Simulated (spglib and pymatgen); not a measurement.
```yaml
crystal:
  lattice:
    - [2.74899, -4.98599, 0.00000]
    - [2.74899, 4.98599, 0.00000]
    - [-1.43599, 0.00000, 4.95650]
  atoms:
    - { symbol: Na, position: [0.58747, 0.40571, 0.49091] }
    - { symbol: Na, position: [0.40571, 0.58747, 0.99091] }
    - { symbol: Na, position: [0.25473, 0.74451, 0.50625] }
    - { symbol: Na, position: [0.74451, 0.25473, 0.00625] }
    - { symbol: Fe, position: [0.95402, 0.08436, 0.51335] }
    - { symbol: Fe, position: [0.08436, 0.95402, 0.01335] }
    - { symbol: O, position: [0.28561, 0.13781, 0.77033] }
    - { symbol: O, position: [0.13781, 0.28561, 0.27033] }
    - { symbol: O, position: [0.95642, 0.37678, 0.67138] }
    - { symbol: O, position: [0.37678, 0.95642, 0.17138] }
    - { symbol: O, position: [0.75431, 0.85587, 0.74557] }
    - { symbol: O, position: [0.85587, 0.75431, 0.24557] }
```

Compute the reciprocal basis b1, b2, b3 (a_i·b_j = 2π δ_ij).

rows in 1/Å:
```
 1.1428  -0.6301   0.3311
 1.1428   0.6301   0.3311
 0.0000   0.0000   1.2677
```

Zone volume 1.826 Å⁻³.

How many irreducible k-points remain of a Γ-centred 7×7×7 mesh, with time reversal?

100 of 343.

Structure: Materials Project mp-764074, relaxed with DFT. (spglib and pymatgen; tolerance 0.01 Å.)
